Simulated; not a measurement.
# Sr on Pb(110): change of the work function

Aim: the work function of Pb(110) at several coverages of Sr (hollow site), and the dipole that each adsorbate carries.

Main program and level: unnamed code; plane-wave DFT, PBE, built-in PAW, in the first sound run; inputs show where later runs differ.

## Step 1: Starting point

The cell holds 5 atoms: 5 Pb. Its edges and angles: a = 4.950 Å, b = 3.500 Å, c = 25.000 Å, α = 90.0°, β = 90.0°, γ = 90.0°. Vacuum lies along c.

As a file:

```cif
data_structure
_symmetry_space_group_name_H-M 'P 1'
_symmetry_Int_Tables_number 1
_cell_length_a 4.9500
_cell_length_b 3.5002
_cell_length_c 25.0004
_cell_angle_alpha 90.000
_cell_angle_beta 90.000
_cell_angle_gamma 90.000
_cell_volume 433.15
loop_
_atom_site_label
_atom_site_type_symbol
_atom_site_fract_x
_atom_site_fract_y
_atom_site_fract_z
_atom_site_occupancy
Pb1 Pb 0.00000 0.00000 0.35999 1
Pb2 Pb 0.50000 0.50000 0.43000 1
Pb3 Pb 0.00000 0.00000 0.50000 1
Pb4 Pb 0.50000 0.50000 0.57000 1
Pb5 Pb 0.00000 0.00000 0.64001 1
```

## Step 2: The clean slab

The bare slab comes first, as the zero from which every change is counted. The two lowest layers are held at bulk places and the upper ones relax. The dipole correction removes the false field that a one-sided slab makes across the periodic vacuum, so each face gets a flat vacuum level of its own.

The input, input.yaml:

```yaml
crystal:
  lattice:
    - [4.95, 0.0, 0.0]
    - [0.0, 3.5001785669, 0.0]
    - [0.0, 0.0, 25.0003571337]
  atoms:
    - { symbol: Pb, position: [0.0, 0.0, 0.3599948573] }
    - { symbol: Pb, position: [0.5, 0.5, 0.4299974287] }
    - { symbol: Pb, position: [0.0, 0.0, 0.5] }
    - { symbol: Pb, position: [0.5, 0.5, 0.5700025713] }
    - { symbol: Pb, position: [0.0, 0.0, 0.6400051427] }
kpoints:
  mp_grid: { grid: [6, 9, 1] }
hamiltonian:
  xc: pbe
scf:
  occupations: { method: fermi_dirac, width: 0.1 }
  convergence: { dr2_threshold: 1.0e-08 }
efield:
  axis: 3
  dipole_correction: true
  ramp_position: 0.97
  ramp_width: 0.06
relax:
  f_tol: 0.02
  max_steps: 60
  constraints: [{ sites: [0, 1] }]
output:
  write_potential: true
  write_density: true
  volumetric_format: npy
```

Run with:

```sh
dft run input.yaml --threads 4 --pin off --max-ram 12288MiB --backend cpu --events-out ev --progress --plain --runs-dir out
```

Planned after this: the covered slab, k-mesh 3×5×1, coverage 0.25 ML; adsorbate added, k-mesh 3×5×1, coverage 0.5 ML; the covered slab, k-mesh 6×9×1, coverage 1 ML; work function against coverage; the 0.25 ML cell at another level of theory, cutoff 420 eV, functional revpbe; the 0.25 ML cell at another level of theory; the 0.25 ML cell at another level of theory, cutoff 500 eV, functional r2SCAN; the 0.25 ML cell at another level of theory, cutoff 420 eV, functional RPBE; the series together; A changed input; varying the input.

Q: Predict the dipole per adsorbate at 0.25 ML, positive end outwards.

Sr lowers the work function of Pb(110) at the lowest coverage, by 1.11 eV: the adsorbate layer has its positive end outwards. The dipole per adsorbate falls from 2.04 to 0.44 D as the layer fills. Neighbouring dipoles depolarise each other, and heights and bonding change with coverage too. The work function passes a minimum near 0.5 ML among the coverages run and rises again.

| Property | Result |
| --- | --- |
| work function of the clean face | 3.70 eV |
| work function at 0.25 ML | 2.58 eV |
| work function at 0.5 ML | 2.26 eV |
| work function at 1 ML | 2.63 eV |
| dipole per adsorbate at 0.25 ML, positive end outwards | 2.04 D |

At the highest coverage the adsorbates are pressed to about 3.5 Å, closer than unbonded atoms of this kind usually come, so a real layer may not reach it. The slab has 5 layers, at the tabulated experimental lattice constant, one starting site was run, and quantum-size effects of a slab this thin can reach one or two tenths of an eV.

Measured cost of this study's runs, whether or not they are used above, all on 4 threads of Arm Neoverse V1, shared host:

| run | level | formula | atoms | k-mesh | cutoff | wall time |
| --- | --- | --- | --- | --- | --- | --- |
| relaxation of atoms | PBE | Pb | 5 | 6×9×1 | 420 eV | 26 s |
| relaxation of atoms and DOS | PBE | SrPb20 | 21 | 3×5×1 | 420 eV | 6 min |
| relaxation of atoms and DOS | PBE | SrPb10 | 22 | 3×5×1 | 420 eV | 7.4 min |
| relaxation of atoms | PBE | SrPb5 | 6 | 6×9×1 | 420 eV | 61 s |
| SCF | revPBE | SrPb20 | 21 | 3×5×1 | 420 eV | 1.9 min |
| SCF | r2SCAN | SrPb20 | 21 | 3×5×1 | 500 eV | 3.9 min |
| SCF | RPBE | SrPb20 | 21 | 3×5×1 | 420 eV | 1.9 min |
| relaxation of atoms (altered settings) | PBE | SrPb5 | 6 | 5×7×1 | 420 eV | 37 s |
| relaxation of atoms (altered settings) | LDA | Pb | 5 | 6×9×1 | 420 eV | 3.3 min |

[Logs are printed without paths, hosts, clocks, repeated set-up lines and the standing remarks that a program may print on its own settings, such as how far it seeks lower states.]

[Hosts, paths, dates, database ids (printed as entryN), source tags and the programs' standing remarks are cut or masked in the printed files.]

[Maps of the electrostatic potential energy from the program leave out the sawtooth potential of an applied field or a dipole correction, so their vacuum need not be flat; planar profiles and work functions include it.]
